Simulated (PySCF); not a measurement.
Gas-phase reaction: 2 HCN + HCOOH + CH4 → 2 NO + C4H8 (isobutene)

Computed with PySCF (xtb for GFN2) and rigid-rotor harmonic-oscillator thermochemistry at 1 bar. 'Table' is the NASA 1993 thermochemical table (part measured, part estimated). † marks an energy on the PBE0/def2-TZVP geometry and frequencies; other levels use their own. MP2 freezes the core. Open shells (unrestricted): NO (multiplicity 2); the rest are closed-shell singlets. GFN2 has no spin-polarisation term. Spin-orbit splitting is ignored; it lowers the true energy and changes the entropy of NO. MP2 isn't extrapolated to the basis-set limit.

Levels: a) PBE0/def2-SVP†; b) PBE0/def2-TZVP; c) MP2/def2-SVP†; d) ωB97M-V/def2-TZVP†; e) GFN2-xTB.

Problem. Order the levels by the distance of their ΔH°(298 K) from the table for this reaction, closest first.

Solution. d (-7 kJ), c (+24 kJ), b (-47 kJ), a (-67 kJ), e (+177 kJ)

The table gives 349 kJ. The order holds for this reaction alone, and for the 1993 entries, some of which have been revised since.
